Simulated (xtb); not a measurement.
CH4BeOSe, SMILES C[O][Be][SeH]. All values are semi-empirical tight-binding results from xtb (GFN2-xTB unless named), good for trends rather than for accurate numbers. The structure is a stationary point at GFN2-xTB. Other conformers were not sampled.

A frequency run showed that this geometry is not a minimum.

For metal compounds this method's bond lengths and energies can be far off.

The orbital gap is 4.94 eV.
